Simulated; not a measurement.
# Offsets and T(E) for GaAs/InP, part 2 of 5

Wanted: offsets, T(E) and decay with thickness for GaAs/InP. The lead is GaAs zinc blende(001) and the layer set into it InP zinc blende(001), on a common net of side 4.066 Å (+0.0 % and -3.5 % against typed lattice constants near PBE's). Layer spacings come from each crystal relaxed along the normal on that net, and the joins take bond lengths estimated from both crystals. The first steps treat the bulk crystals alone. r2SCAN has lattice constants of its own, so the true strain differs.

r2SCAN DFT, plane waves, PAW files (the session's first sound run).

So far. Step 3 (The bulk crystal and its band edges, strain 0, crystal …): The searched edges give 0.724 eV, as on the mesh.

### 4. Relaxing along the normal, strain -0.0352, crystal InP zinc blende(001)

System of this step: InP. It takes space group I-4m2 (No. 119, tetragonal). Conventional cell: a = 4.066 Å, b = 4.066 Å, c = 6.107 Å, α = 90.00°, β = 90.00°, γ = 90.00°. Nearest to In lie 4 P at 2.54 Å. P has 4 In at 2.54 Å nearest. Farther neighbours are not listed.

The crystal is held to the common net and relaxed along the normal.

Input file input.yaml:

```yaml
crystal:
  lattice:
    - [4.0658639918, 0.0, 0.0]
    - [0.0, 4.0658639918, 0.0]
    - [0.0, 0.0, 6.107]
  atoms:
    - { symbol: In, position: [0.0, 0.0, 0.0] }
    - { symbol: P, position: [0.5, 0.0, 0.25] }
    - { symbol: In, position: [0.5, 0.5, 0.5] }
    - { symbol: P, position: [0.0, 0.5, 0.75] }
kpoints:
  mp_grid: { grid: [6, 6, 4] }
scf:
  occupations: { method: fixed }
  max_iter: 120
hamiltonian:
  xc: r2scan
output: {}
relax:
  f_tol: 0.01
  max_steps: 40
  cell: { fix: [a, b, angles] }
```

Launch:

```sh
$ dft run input.yaml --threads 8 --pin off --max-ram 20480MiB --backend cpu --events-out ev --progress --plain --runs-dir out
```

Numbers of over 12 decimals in the logs are rounded to 6 here.

Output:

```text
[...]
Crystal: 4 atoms, lattice volume = 100.956 Å³
Basis set: ecut = 500 eV, 2599 PW (Γ), exchange–correlation on 120×120×180 points (64 copies of the dense FFT grid, shifted against one another)
Bands: 22, of which v1, the nominal top of the filled ones, is band 18 counted from 1 (17 counted from 0)
Symmetry: 16 space group operations
[...]
k-points: 30 of 144 (time reversal used)
[...]
SCF iter   1: F=—  HF=-12743.408068 eV  |F-HF|=—  |Δ(HF+E_count)|=         —  Δρ=6.70e-3  dr2=3.43e-2  dr2_τ=2.22e-2  ethr=1.77e-3  ⟨swp⟩=5.0  Hψ=3021  notcnv=0  defer=56
[...]
SCF iter   6: F=-12743.423752 eV  HF=-12743.423752 eV  |F-HF|=5.27e-9  |Δ(HF+E_count)|=   1.51e-8  Δρ=3.34e-6  dr2=1.53e-8  dr2_τ=5.15e-10  ethr=2.78e-10  ⟨swp⟩=5.6  Hψ=2628  notcnv=0
SCF 1 converged in 6 iterations: F = -12743.423752 eV  dr2 = 1.53e-8
[...]
relax step   1: F+E_penalty+E_count = -12743.42375177 eV  Δ(F+E_penalty+E_count) = +0.000e0 eV  max|allowed force component| = 3.556e-17 eV/Å  Δτ_max = 0.0000 Å  P = +1.373 GPa  Ω = 100.956 Å³  fix = [a, b, alpha, beta, gamma]  reactions: a +2.398, b +2.398 GPa  (6 SCF iters, dr2 threshold 1.00e-7 eV, accepted)
Crystal: 4 atoms, lattice volume = 100.235 Å³
Basis set: ecut = 500 eV, 2575 PW (Γ), exchange–correlation on 120×120×180 points (64 copies of the dense FFT grid, shifted against one another)
[...]
SCF iter   7: F=-12743.424997 eV  HF=-12743.424997 eV  |F-HF|=5.16e-8  |Δ(HF+E_count)|=   2.64e-8  Δρ=1.06e-5  dr2=1.57e-7  dr2_τ=1.28e-9  ethr=1.11e-9  ⟨swp⟩=4.4  Hψ=2083  notcnv=0
SCF 2 converged in 7 iterations: F = -12743.424997 eV  dr2 = 1.57e-7
relax step   2: F+E_penalty+E_count = -12743.42499732 eV  Δ(F+E_penalty+E_count) = -1.246e-3 eV  max|allowed force component| = 1.908e-16 eV/Å  Δτ_max = 0.0000 Å  P = +1.938 GPa  Ω = 100.235 Å³  energy of the carried Pulay correction = +6.906e-5 eV  fix = [a, b, alpha, beta, gamma]  reactions: a +2.828, b +2.828 GPa  (7 SCF iters, dr2 threshold 4.00e-7 eV, accepted)
Crystal: 4 atoms, lattice volume = 100.371 Å³
Basis set: ecut = 500 eV, 2591 PW (Γ), exchange–correlation on 120×120×180 points (64 copies of the dense FFT grid, shifted against one another)
[...]
SCF iter   4: F=-12743.425051 eV  HF=-12743.425051 eV  |F-HF|=1.93e-8  |Δ(HF+E_count)|=   2.95e-7  Δρ=6.65e-6  dr2=4.28e-8  dr2_τ=1.37e-9  ethr=1.74e-10  ⟨swp⟩=4.0  Hψ=2890  notcnv=0
SCF 3 converged in 4 iterations: F = -12743.425051 eV  dr2 = 4.28e-8
relax step   3: F+E_penalty+E_count = -12743.42505135 eV  Δ(F+E_penalty+E_count) = -5.403e-5 eV  max|allowed force component| = 4.163e-17 eV/Å  Δτ_max = 0.0000 Å  P = +1.830 GPa  Ω = 100.371 Å³  energy of the carried Pulay correction = +5.594e-5 eV  fix = [a, b, alpha, beta, gamma]  reactions: a +2.745, b +2.745 GPa  (4 SCF iters, dr2 threshold 6.28e-8 eV, accepted)
[...]
SCF iter   4: F=-12743.424993 eV  HF=-12743.424993 eV  |F-HF|=5.09e-11  |Δ(HF+E_count)|=   1.04e-9  Δρ=2.43e-7  dr2=2.24e-11  dr2_τ=4.84e-12  ethr=1.00e-12  ⟨swp⟩=4.2  Hψ=3313  notcnv=0
SCF 4 converged in 4 iterations: F = -12743.424993 eV  dr2 = 2.24e-11
relax step   4: F+E_penalty+E_count = -12743.42499266 eV  Δ(F+E_penalty+E_count) = +5.869e-5 eV  max|allowed force component| = 3.903e-17 eV/Å  Δτ_max = 0.0000 Å  P = +1.829 GPa  Ω = 100.371 Å³  fix = [a, b, alpha, beta, gamma]  reactions: a +2.745, b +2.745 GPa  stress off target by 1.95e-3 GPa on what of the cell is left free  SCF on the basis re-selected at this cell (its energy is not comparable with the rows above)  (4 SCF iters)
[...]
SCF converged after 4 iterations
Free energy (F): -12743.424993 eV
[...]
Internal energy: -12743.424993 eV  (E = F + TS)
E sigma→0 (E₀):  -12743.424993 eV
Fermi energy:    6.953767 eV
[...]
--- Stress (GPa, compression-positive) ---
        2.744614       0.000000       0.000000
        0.000000       2.744614       0.000000
        0.000000       0.000000      -0.001951
  P = ⅓ Tr σ = 1.8291 GPa (18.291 kbar)
--- Relaxed structure (3 steps of the walk, 3 accepted, 1 SCFs on fresh bases) ---
[...]
cell:  # Å, volume = 100.3714 Å³
    - [4.0658639918, 0.0, 0]
    - [0.0, 4.0658639918, 0]
    - [0, 0, 6.071615]
  atoms:
    - { symbol: In, position: [0, 0, 0] }
    - { symbol: P, position: [0.5, 0, 0.250000] }
    - { symbol: In, position: [0.5, 0.5, 0.500000] }
    - { symbol: P, position: [0, 0.5, 0.75] }
```

The job ended after 10 s (8 threads of Intel Xeon at 2.70GHz, shared host; peak memory 0.63 GiB).

Relaxation path:

| step | energy less that of the first step (eV) | largest force component (eV/Å) | pressure (GPa) | volume (Å³) |
| --- | --- | --- | --- | --- |
| 1 | 0.0000 | 0.0000 | 1.37 | 100.96 |
| 2 | -0.0012 | 0.0000 | 1.94 | 100.23 |
| 3 | -0.0013 | 0.0000 | 1.83 | 100.37 |
| 4* | -0.0012 | 0.0000 | 1.83 | 100.37 |

Relaxation steps marked * repeat the geometry before them on a plane-wave basis chosen anew for their cell, so energy and pressure can jump there.

Forces are held to the 16 operations that the run works with; a distortion that breaks them can't arise in this run.

| conventional cell, symmetrised | before | after | change |
| --- | --- | --- | --- |
| a (Å) | 4.066 | 4.066 | -0.0 % |
| b (Å) | 4.066 | 4.066 | -0.0 % |
| c (Å) | 6.107 | 6.072 | -0.6 % |
| volume (Å³/atom) | 25.24 | 25.09 | -0.6 % |

The relaxed structure:

```xyz
4
Lattice="4.0659 0.0000 0.0000 0.0000 4.0659 0.0000 0.0000 0.0000 6.0716" Properties=species:S:1:pos:R:3 pbc="T T T"
In    0.0000    0.0000    0.0000
P     2.0329    0.0000    1.5179
In    2.0329    2.0329    3.0358
P     0.0000    2.0329    4.5537
```

This step gave:

* free energy: -12743.4250 eV
* Fermi energy: 6.954 eV
* pressure: 1.829 GPa

### 5. Band edges, strain -0.0352, crystal InP zinc blende(001)

The band edges of the next crystal.

Changes to input.yaml since step 4:

```diff
@@ -4,3 +4,3 @@
     - [0.0, 4.0658639918, 0.0]
-    - [0.0, 0.0, 6.107]
+    - [0.0, 0.0, 6.07161487]
   atoms:
@@ -12,2 +12,3 @@
   mp_grid: { grid: [6, 6, 4] }
+  band_path: { path: [VBM, CBM], npoints: 24 }
 scf:
@@ -17,6 +18,7 @@
   xc: r2scan
-output: {}
-relax:
-  f_tol: 0.01
-  max_steps: 40
-  cell: { fix: [a, b, angles] }
+output:
+  eigenvalues: true
+checkpoint:
+  write: InP.run
+  compress: false
+  write_wavefunctions: false
```

Output:

```text
[...]
Crystal: 4 atoms, lattice volume = 100.371 Å³
Basis set: ecut = 500 eV, 2591 PW (Γ), exchange–correlation on 120×120×180 points (64 copies of the dense FFT grid, shifted against one another)
Bands: 22, of which v1, the nominal top of the filled ones, is band 18 counted from 1 (17 counted from 0)
Symmetry: 16 space group operations
[...]
k-points: 30 of 144 (time reversal used)
[...]
SCF iter   1: F=—  HF=-12743.408470 eV  |F-HF|=—  |Δ(HF+E_count)|=         —  Δρ=6.73e-3  dr2=3.45e-2  dr2_τ=2.27e-2  ethr=1.77e-3  ⟨swp⟩=5.1  Hψ=2992  notcnv=0  defer=59
[...]
SCF iter   6: F=-12743.424993 eV  HF=-12743.424993 eV  |F-HF|=3.47e-9  |Δ(HF+E_count)|=   2.64e-8  Δρ=3.79e-6  dr2=1.96e-8  dr2_τ=1.07e-9  ethr=2.78e-10  ⟨swp⟩=7.8  Hψ=3230  notcnv=0
SCF 1 converged in 6 iterations: F = -12743.424993 eV  dr2 = 1.96e-8
[...]
SCF converged after 6 iterations
Free energy (F): -12743.424993 eV
[...]
Internal energy: -12743.424993 eV  (E = F + TS)
E sigma→0 (E₀):  -12743.424993 eV
Fermi energy:    6.953815 eV
[...]
--- Band table (eV; the first three rows and the last of 30) ---
  k-point 0: bands = [... 14 lower, 4.6598, 6.6587, 6.9538, 6.9538, 8.0221, 9.0860, 9.7433, 11.2694]
  k-point 1: bands = [... 14 lower, 4.8976, 5.2098, 6.4447, 6.4447, 9.2720, 9.3738, 10.0181, 10.7739]
  k-point 2: bands = [... 14 lower, 5.5602, 5.5602, 5.5602, 5.5602, 9.8634, 9.8634, 10.3780, 10.3780]
  k-point 29: bands = [... 14 lower, 3.7833, 3.7833, 3.8485, 3.8485, 11.1995, 11.1995, 11.3380, 11.3380]
```

It took 8.5 s on 8 threads; peak memory 0.62 GiB.

Numbers from this step:

```
gap on the k-mesh : 1.068 eV
gap on path       : 1.068 eV, by band count; negative where bands overlap
```

Levels at VBM (eV): -6.22, -2.29, -2.29, -0.30, 0.00, 0.00, 1.07, 2.13, 2.79, 4.32.

The searched edges give 1.07 eV, as on the mesh.

### 6. Transmission through the layer, stack GaAs 12 / InP 2, barrier thickness 2.68 Å

This step: r2SCAN DFT, plane waves, PAW files; ballistic transmission by layer matching, the first crystal as both leads.

System of this step: GaAs (12) / InP (2). The cell holds 14 atoms: 6 Ga, 6 As, 1 In and 1 P. Cell: a = 4.066 Å, b = 4.066 Å, c = 19.978 Å, α = 84.2°, β = 84.2°, γ = 90.0°. Regions: 0: GaAs, 12 atoms (6 Ga and 6 As); 1: InP, 2 atoms (1 In and 1 P). The structure's axis is c.

The layer is set into the first crystal, whose middle serves as both leads. T(E) is solved over a window about the lead's gap, at the wavevectors (0, 0).

Input file input.yaml:

```yaml
crystal:
  lattice:
    - [4.0658639918, 0.0, 0.0]
    - [0.0, 4.0658639918, 0.0]
    - [2.0329319959, 2.0329319959, 19.7703227564]
  atoms:
    - { symbol: Ga, position: [0.0, 0.0, 0.0] }
    - { symbol: As, position: [0.4646598347, -0.0353401653, 0.0706803306] }
    - { symbol: Ga, position: [0.4293196694, 0.4293196694, 0.1413606613] }
    - { symbol: As, position: [-0.1060204959, 0.3939795041, 0.2120409919] }
    - { symbol: Ga, position: [-0.1413606613, -0.1413606613, 0.2827213225] }
    - { symbol: As, position: [0.3232991734, -0.1767008266, 0.3534016532] }
    - { symbol: Ga, position: [0.2879590081, 0.2879590081, 0.4240819838] }
    - { symbol: As, position: [-0.2473811572, 0.2526188428, 0.4947623144] }
    - { symbol: Ga, position: [-0.2827213225, -0.2827213225, 0.5654426451] }
    - { symbol: As, position: [0.1819385122, -0.3180614878, 0.6361229757] }
    - { symbol: Ga, position: [0.1465983468, 0.1465983468, 0.7068033063] }
    - { symbol: As, position: [-0.3887418185, 0.1112581815, 0.777483637] }
    - { symbol: In, position: [-0.4322041699, -0.4322041699, 0.8644083398] }
    - { symbol: P, position: [0.0294073896, -0.4705926104, 0.9411852208] }
kpoints:
  mp_grid: { grid: [6, 6, 1] }
scf:
  occupations: { method: fermi_dirac, width: 0.02585 }
  max_iter: 120
hamiltonian:
  xc: r2scan
output:
  eigenvalues: true
  transmission:
    leads: [[5, 7]]
    kpoints: [[0.0, 0.0]]
    e_range: [-1.86, 2.34]
    de: 0.05
  write_potential: true
  write_density: true
  volumetric_format: npy
```

Output:

```text
Warning: crystal.symmetry: narrowed to the stabiliser of the k-point mesh — unitary ops 4 → 1; excluded 3 operations that carry a point of the 6×6×1 mesh (shift [0, 0, 0]) off the mesh (the run samples exactly the mesh kpoints.mp_grid names, as under crystal.symmetry.detect: false, and its converged state has the mesh's symmetry, not the crystal's; ε∞, the Born charges and the force constants of a linear response (`dielectric:` by the response, `phonons.method: dfpt`) are averaged over those of the crystal's operations that the state keeps within a tolerance, where `mesh_tensors`, `unaveraged_element` or `gamma_mean_max_change_ev_ang2` stands beside them; [rest of the remark cut]
[...]
Crystal: 14 atoms, lattice volume = 326.828 Å³
Basis set: ecut = 500 eV, 8377 PW (Γ), exchange–correlation on 120×120×600 points (64 copies of the dense FFT grid, shifted against one another)
Bands: 112, of which v1, the nominal top of the filled ones, is band 93 counted from 1 (92 counted from 0)
Symmetry: 1 space group operations
k-points: 20 of 36 (time reversal used)
[...]
SCF iter   1: F=—  HF=-58306.021227 eV  |F-HF|=—  |Δ(HF+E_count)|=         —  Δρ=7.96e-3  dr2=1.07e-1  dr2_τ=3.56e-2  ethr=1.77e-3  ⟨swp⟩=6.3  Hψ=8546  notcnv=0  defer=14
[...]
SCF iter   9: F=-58306.073283 eV  HF=-58306.073283 eV  |F-HF|=4.13e-8  |Δ(HF+E_count)|=   7.63e-8  Δρ=2.35e-6  dr2=5.72e-8  dr2_τ=4.18e-10  ethr=5.38e-11  ⟨swp⟩=9.8  Hψ=9738  notcnv=0
SCF 1 converged in 9 iterations: F = -58306.073283 eV  dr2 = 5.72e-8
[...]
transmission: 4 of 27 steps passed
transmission: 20 of 27 steps passed
transmission: 27 of 27 steps passed
SCF converged after 9 iterations
Free energy (F): -58306.073283 eV
[...]
Internal energy: -58306.073283 eV  (E = F + TS)
E sigma→0 (E₀):  -58306.073283 eV
Entropy (-TS):   -0.000000 eV (-0.000 meV/atom)
Fermi energy:    8.001142 eV
[...]
--- Band table (eV; the first three rows and the last of 20) ---
  k-point 0: bands = [... 89 lower, 6.9816, 7.5346, 7.5566, 7.6270, 8.3719, 9.0112, 9.2063, 9.3903, ... 15 higher]
  k-point 1: bands = [... 89 lower, 6.8672, 6.9736, 7.1392, 7.3982, 9.5582, 9.5814, 9.6720, 9.7487, ... 15 higher]
  k-point 2: bands = [... 89 lower, 6.5741, 6.7263, 6.7582, 6.9526, 9.0883, 9.3978, 9.6749, 10.0061, ... 15 higher]
  k-point 19: bands = [... 89 lower, 4.7990, 4.8035, 4.9847, 4.9969, 9.2672, 9.5830, 9.8115, 9.8557, ... 15 higher]
--- Transmission ---
  basis      : 177 plane waves across, 27 finite elements along
  points     : 1, as listed
  energies   : 85 from -1.860000 to 2.340000 eV about the Fermi level, 0.050000 eV apart; the leads are filled to 0.000000 eV, and channels, transmission and decay are at -0.010000 eV
  crystal 0  : As1Ga1, at the sites [5, 7], period 2.7947 Å, over 16.77 Å; its Hamiltonian steps by up to 3.3 meV
    offset         : up to 0.0000 Å between an atom of the period and one for which it stands
    channels       : 0.000000e0 a spin
    conductance    : none, the energies end too early or step too widely for 300 K: set another output.transmission.e_range or a lower de, or, where they end at an eighth of basis.ecutwfc, a higher one
    slowest decay  : 0.0430 /Å at (0.0000, 0.0000)
  junction   : crystal 0 to crystal 0, 9.08 to 26.06 Å
    transmission   : 0.000000e0 a spin
[...]
```

Run time: 39 s. Hardware: 8 threads; peak memory 2.7 GiB.

Numbers from this step:

| Property | Result |
| --- | --- |
| free energy | -58306.0733 eV |
| Fermi energy | 8.001 eV |
| potential step in the lower lead | 3.3 meV |
| slowest decay in the lead, at its filling level | 0.043 Å⁻¹ |

One spin. The transmission, mean over the listed wavevectors by energy, zero at the Fermi level:

energy (eV), transmission, mean over the listed wavevectors and a bar:
```
    -1.86       1.87 ##########################
    -1.71       1.93 ##########################
    -1.56       1.98 ###########################
    -1.41       2.04 ############################
    -1.26       2.08 ############################
    -1.16       2.12 #############################
    -1.01       2.16 #############################
    -0.86       2.19 ##############################
    -0.76       2.20 ##############################
    -0.71       2.20 ##############################
    -0.56       2.13 #############################
    -0.41       0.80 ###########
    -0.26       0.00 
    -0.11       0.00 
    -0.01       0.00 
     0.04       0.00 
     0.19       0.00 
     0.29       0.00 
     0.44       0.87 ############
     0.54       0.98 #############
     0.59       0.98 #############
     0.74       0.93 #############
     0.89       0.59 ########
     1.04       0.33 ####
     1.19       0.93 #############
     1.34       1.19 ################
     1.49       1.39 ###################
     1.64       1.42 ###################
     1.74       1.44 ####################
     1.89       1.45 ####################
     2.04       1.43 ###################
     2.19       1.28 #################
     2.34       0.34 #####
```

Lower lead, k parallel (0, 0); values up to 1.5 1/Å, a degenerate pair printed once or twice; energies at which all values exceed this have no row. The Im kz of the slowest decaying states by energy, zero at the Fermi level:

| energy (eV) | decay 1 (Å⁻¹) | decay 2 (Å⁻¹) | decay 3 (Å⁻¹) | decay 4 (Å⁻¹) |
| --- | --- | --- | --- | --- |
| -1.7600 | 0.804 | - | - | - |
| -1.5100 | 0.768 | - | - | - |
| -1.2600 | 0.732 | 1.49 | - | - |
| -1.0100 | 0.693 | 1.47 | - | - |
| -0.7600 | 0.652 | 1.45 | 1.45 | - |
| -0.5100 | 0.609 | 1.44 | - | - |
| -0.2600 | 0.0207 | 0.132 | 0.132 | 0.562 |
| -0.0100 | 0.0430 | 0.189 | 0.189 | 0.511 |
| 0.2400 | 0.0380 | 0.224 | 0.224 | 0.455 |
| 0.4900 | 0.248 | 0.389 | 1.36 | 1.36 |
| 0.7400 | 0.264 | 0.309 | 1.35 | - |
| 0.9900 | 0.198 | 0.275 | 0.275 | 1.33 |
| 1.2400 | 0.280 | 0.280 | 1.31 | - |
| 1.4900 | 0.282 | 1.29 | - | - |
| 1.7400 | 0.279 | 1.27 | - | - |
| 1.9900 | 0.273 | 0.273 | 1.25 | - |
| 2.2400 | 0.262 | 0.262 | 1.23 | 1.50 |

Lower lead, k parallel (0, 0). Table of Re kz of states that move upwards by energy, zero at the Fermi level:

| energy (eV) | channel 1 (Å⁻¹) | channel 2 (Å⁻¹) | channel 3 (Å⁻¹) |
| --- | --- | --- | --- |
| -1.86 | -0.470 | -0.470 | -0.230 |
| -1.71 | -0.430 | -0.430 | -0.211 |
| -1.56 | -0.392 | -0.392 | -0.192 |
| -1.41 | -0.354 | -0.354 | -0.173 |
| -1.26 | -0.316 | -0.316 | -0.154 |
| -1.16 | -0.290 | -0.290 | -0.141 |
| -1.01 | -0.250 | -0.250 | -0.122 |
| -0.86 | -0.207 | -0.207 | -0.102 |
| -0.71 | -0.159 | -0.159 | -0.0820 |
| -0.56 | -0.0969 | -0.0969 | -0.0607 |
| -0.41 | -0.0361 | - | - |
| -0.26 | - | - | - |
| -0.11 | - | - | - |
| -0.01 | - | - | - |
| 0.04 | - | - | - |
| 0.19 | - | - | - |
| 0.29 | - | - | - |
| 0.44 | 0.0143 | - | - |
| 0.59 | 0.0471 | - | - |
| 0.74 | 0.0702 | - | - |
| 0.89 | 0.0913 | - | - |
| 1.04 | 0.112 | - | - |
| 1.19 | -0.852 | 0.132 | 1.02 |
| 1.34 | -0.728 | 0.152 | - |
| 1.49 | -1.05 | -0.652 | 0.173 |
| 1.64 | -0.989 | -0.591 | 0.193 |
| 1.74 | -0.956 | -0.554 | 0.208 |
| 1.89 | -0.911 | -0.503 | 0.231 |
| 2.04 | -0.869 | -0.454 | 0.256 |
| 2.19 | -0.831 | -0.402 | 0.286 |
| 2.34 | -0.795 | - | - |

At the listed wavevectors the lead's channels close after -0.31 eV and open again at +0.44 eV (grid energies). At +0.64 eV, 0.2 eV over the upper of these grid energies, the mean transmission is 0.97, and at -0.51 eV it is 2.0. In the worse lead the potential repeats within 3.3 meV, which the program lets pass.

[end of part 2 of 5]

[Logs are printed without paths, hosts, clocks, repeated set-up lines and the standing remarks that a program may print on its own settings, such as how far it seeks lower states.]

[Hosts, paths, dates, database ids (printed as entryN), source tags and the programs' standing remarks are cut or masked in the printed files.]
